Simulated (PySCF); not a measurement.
Gas-phase reaction: 2 SnH4 + SnCl3 + H = 3 SnH3Cl

Energies from PySCF (xtb for GFN2), thermal terms from the rigid-rotor harmonic-oscillator model, ideal gas at 1 bar. † marks an energy on the PBE0/def2-TZVP geometry and frequencies; other levels use their own. Open shells (unrestricted): SnCl3 (multiplicity 2), H (multiplicity 2); the rest are closed-shell singlets. GFN2 has no spin-polarisation term. Sn: scalar-relativistic def2 core potential, no spin-orbit coupling. SnCl3, SnH3Cl: computed as isolated molecules; such fragments, hydroxides, amides, oligomers or adducts are transient or little studied in the gas. The harmonic model lacks anharmonicity and excited electronic states, which grow with temperature; levels with a mode under 35 cm⁻¹ are left out. Soft modes under 120 cm⁻¹ make the harmonic entropy rough for SnCl3.

ΔH° and ΔS° at 298 K: BLYP/def2-TZVP† -259 kJ, -95 J/K; GFN2-xTB -209 kJ, -98 J/K; HF/def2-TZVP† -241 kJ, -95 J/K.

Question: With the heat capacities included, give log10 K (1 bar) at 500, 600, 800, 1600, 1800 K from BLYP/def2-TZVP†, GFN2-xTB, HF/def2-TZVP†.

Answer: 
```
T (K)  BLYP/def2-TZVP†  GFN2-xTB  HF/def2-TZVP†
-----  ---------------  --------  -------------
500               22.1      16.6           20.1
600               17.5      13.0           15.9
800               11.8       8.4           10.6
1600               3.2       1.7            2.6
1800               2.2       1.0            1.7
```
